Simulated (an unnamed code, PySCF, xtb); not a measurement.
Dissociation curve of BH, singlet.

Levels of theory: RHF/cc-pVDZ (unnamed code); NEVPT2 = SC NEVPT2 on CASSCF(4,5)/cc-pVDZ, frozen core in the unnamed code; GFN1-xTB (xtb); RKS-B3LYP/3-21G = restricted B3LYP/3-21G (PySCF); MRCISD+Q = FIC MRCISD+Q on CASSCF(4,5)/cc-pVDZ, frozen core (unnamed code).

Energies are in kcal/mol, each relative to the lowest point of its own curve near equilibrium.

```csv
R / Å,RHF,NEVPT2,GFN1-xTB,RKS-B3LYP/3-21G,MRCISD+Q
0.98,25.3,27.9,23.6,25.4,27.1
1.05,11.7,13.8,10.9,12.1,13.1
1.11,4.8,6.3,4.7,5.3,5.9
1.18,0.8,1.6,1.0,1.1,1.4
1.22,0.1,0.4,0.1,0.2,0.3
1.24,0.0,0.1,0.0,0.0,0.0
1.26,0.1,0.0,0.0,0.0,0.0
1.31,1.2,0.4,0.7,0.6,0.6
1.39,4.5,2.7,3.2,3.1,3.1
1.43,6.7,4.4,5.0,4.9,4.9
1.56,15.6,11.3,12.0,11.8,12.3
1.65,22.5,16.8,17.5,17.3,18.1
1.87,40.2,30.6,32.2,31.7,32.5
2.08,56.4,42.6,46.6,45.4,44.8
2.20,65.2,48.6,54.4,52.9,50.9
2.51,85.7,60.8,72.3,70.3,63.2
2.72,97.9,66.4,82.1,80.4,68.8
3.03,113.6,71.5,93.1,92.6,73.8
3.37,127.9,74.3,101.1,103.1,76.6
3.73,140.4,—,106.1,111.4,—
4.38,157.3,—,—,120.9,—
4.98,167.7,—,—,125.4,—
```

At the longest distance, 4.98 Å, RHF lies highest above its minimum (167.7 kcal/mol) and RKS-B3LYP/3-21G lowest (125.4 kcal/mol).

Dashes: no converged value, or the column stops at the first point that the program doubted or that broke a chosen test of continuity, which isn't proof of a fault.

The restricted form behind RHF, RKS-B3LYP/3-21G keeps the bonding electrons paired and can't separate into open-shell fragments.
